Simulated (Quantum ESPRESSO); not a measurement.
Quantum ESPRESSO 7.5, DFT, PBE, plane waves, PseudoDojo 0.5 standard norm-conserving PBE (local tails restored to the Coulomb form): diamond-structure Si with 1 Ge on Si sites, atoms displaced (Si15Ge), unrelaxed at the host's lattice constant, 16 atoms. Basis and mesh were picked for this test and aren't claimed converged.

```json
{
 "cell": "7.68, 7.68, 7.68 Å; 60, 60, 60°",
 "distance_to_the_nearest_atom": "2.29 to 2.34 Å",
 "task": "scf",
 "k mesh": "2×2×2",
 "ecutwfc": "78 Ry",
 "ecutrho": "312 Ry",
 "occupations": "smearing",
 "smearing": "gaussian",
 "degauss": "0.005 Ry",
 "conv_thr": "1.6e-08 Ry",
 "tprnfor": "true",
 "tstress": "false",
 "k-point pools (-nk)": "8",
 "diagonalization": "david (default)",
 "k-points computed": "8",
 "bands": "44",
 "electrons": "74",
 "G-vectors of the density": "200833",
 "FFT grid": "81×81×81"
}
```

Settings of this run: mixing_mode = plain, mixing_beta = 0.1, mixing_ndim = 8; 8 ranks.

```
SCF iteration  band solver's avg # of iterations (first pass)  estimated scf accuracy (Ry)
-------------  ----------------------------------------------  ---------------------------
1                                                         4.0                   0.47439335
2                                                         1.0                   0.38283616
3                                                         1.9                   0.01386311
4                                                         8.4                   0.00841250
5                                                         1.5                   0.01404152
6                                                         5.9                   0.00302184
7                                                         1.0                   0.00279030
8                                                         2.1                   0.00037210
9                                                         1.1                   0.00037767
10                                                        2.0                   0.00047734
11                                                        2.1                   0.00003824
12                                                        2.4                   0.00002185
13                                                        2.0                   0.00000755
14                                                        2.8                   0.00000303
15                                                        3.1                   0.00000062
16                                                        2.2                   0.00000064
17                                                        2.0                   0.00000029
18                                                        2.0                   0.00000065
19                                                        1.1                   0.00000034
20                                                        1.0                   0.00000027
21                                                        2.0                   0.00000008
22                                                        2.0                   0.00000001
```

It converged after 22 SCF iterations.

Task: Which change of one setting makes this cycle converge in far fewer steps?

Result: Several could match; the one computed here: mixing_beta = 0.7 (default) (10 SCF iterations) or mixing_beta = 0.4 (10 SCF iterations) or mixing_beta = 1 (10 SCF iterations), all else kept. The other changes of this size gave: mixing_beta = 0.2 (14); mixing_mode = local-TF (16); mixing_mode = TF (18). The first change moves the result by: energy equal as printed, forces (largest component) 1.1 meV/Å. Counts are of single runs.
